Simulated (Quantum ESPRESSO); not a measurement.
Rb₂YTlI₆, space group Fm-3m (No. 225):

```
CELL_PARAMETERS angstrom
      0.00000     6.40101     6.40101
      6.40101     0.00000     6.40101
      6.40101     6.40101     0.00000
ATOMIC_POSITIONS crystal
  Rb 0.75000 0.75000 0.75000
  Rb 0.25000 0.25000 0.25000
  Y  0.00000 0.00000 0.00000
  Tl 0.50000 0.50000 0.50000
  I  0.76361 0.23639 0.23639
  I  0.23639 0.76361 0.76361
  I  0.23639 0.76361 0.23639
  I  0.76361 0.23639 0.76361
  I  0.23639 0.23639 0.76361
  I  0.76361 0.76361 0.23639
```
Geometry: a computed entry of the Materials Project; it was not checked against measured cells. It is Rb2YTlI6 in Fm-3m; whether this form has been observed was not checked. Stability against distortions was not tested. The run has no spin polarisation.

| site | Wyckoff letter | site symmetry |
|---|---|---|
| Rb | c | -43m |
| Y | a | m-3m |
| Tl | b | m-3m |
| I | e | 4mm |

Cores are frozen. I had no test against all-electron runs. Spin–orbit coupling is left out, a limit on I.

### Question
Where does symmetry force the field gradient to vanish or to be axial, and what does a PBE PAW density (pw.x of a modified build of Quantum ESPRESSO, JTH datasets) with the all-electron reconstruction of Petrilli and co-workers give?

### Answer
| site | by symmetry | Vzz (a.u.) | η_Q |
|---|---|---|---|
| Rb | vanishes (cubic site) | 0 | – |
| Y | vanishes (cubic site) | 0 | – |
| Tl | vanishes (cubic site) | 0 | – |
| I | axial, η = 0 (an axis of order 3 or more) | 1.943 | 0.00 |
